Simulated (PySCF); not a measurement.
Gas-phase reaction: Al(OH)₃ ⇌ AlOH + H₂O₂

Method: PySCF energies plus ideal-gas RRHO corrections (1 bar). S°(298 K) at PBE0/def2-TZVP differs from the NASA 1993 table for AlOH (+24 J/mol/K), H₂O₂ (-8 J/mol/K); whether the harmonic model or the table's entry is off was not settled. † marks an energy on the PBE0/def2-TZVP geometry and frequencies. MP2 freezes the core. All species are closed-shell singlets. No R ln 2 is added for the mirror-image form of H₂O₂. Al(OH)₃: computed as isolated molecules; such fragments, hydroxides, amides, oligomers or adducts are transient or little studied in the gas. MP2 isn't extrapolated to the basis-set limit; its ΔH°(298 K) is 674.9 kJ in def2-SVP and 704.8 kJ in def2-TZVPP. The harmonic model lacks anharmonicity and excited electronic states, which grow with temperature; levels with a mode under 35 cm⁻¹ are left out. Internal rotation in H₂O₂ is treated as a harmonic vibration of one conformer, which makes the entropy rough. Soft modes under 120 cm⁻¹ make the harmonic entropy rough for AlOH.

ΔH° and ΔS° at 298 K: BLYP/def2-TZVP† 614 kJ, 164 J/K; MP2/def2-SVP† 675 kJ, 164 J/K; MP2/def2-TZVPP† 705 kJ, 164 J/K.

With the heat capacities included, give log10 K (1 bar) at 800, 1000, 1200, 1400, 2000 K from BLYP/def2-TZVP†, MP2/def2-SVP†, MP2/def2-TZVPP†.


```tsv
T (K)	BLYP/def2-TZVP†	MP2/def2-SVP†	MP2/def2-TZVPP†
800	-31.7	-35.7	-37.7
1000	-23.8	-27.0	-28.6
1200	-18.6	-21.2	-22.5
1400	-14.8	-17.1	-18.2
2000	-8.2	-9.8	-10.5
```
